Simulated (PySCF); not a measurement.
Gas-phase reaction: 2 InI + InCl₃ ⇌ 3 InCl + I₂

Energies from PySCF, thermal terms from the rigid-rotor harmonic-oscillator model, ideal gas at 1 bar. † marks an energy on the PBE0/def2-TZVP geometry and frequencies; other levels use their own. MP2 and CCSD(T) freeze the core. All species are closed-shell singlets. B3LYP is the form with VWN-RPA correlation. I, In: scalar-relativistic def2 core potential, no spin-orbit coupling. MP2 isn't extrapolated to the basis-set limit. CCSD(T) isn't extrapolated to the basis-set limit.

| level | ΔH°(298 K), kJ |
|---|---|
| B3LYP/def2-TZVP† | ? |
| CCSD(T)/def2-SVP† | 210 |
| M06-2X/def2-TZVP† | ? |
| MP2/def2-SVP† | 239 |
| PBE/def2-TZVP† | 141 |
| PBE0/def2-SVP† | ? |
| PBE0/def2-TZVP | 167 |
| r2SCAN/def2-TZVP† | ? |
| LDA/def2-TZVP† | 173 |
| ωB97M-V/def2-TZVP† | 170 |
| ωB97X-V/def2-TZVP† | 178 |

Question: What belongs in the gaps?

Answer: 
- B3LYP/def2-TZVP†, ΔH°(298 K), kJ: 129
- M06-2X/def2-TZVP†, ΔH°(298 K), kJ: 190
- PBE0/def2-SVP†, ΔH°(298 K), kJ: 180
- r2SCAN/def2-TZVP†, ΔH°(298 K), kJ: 175
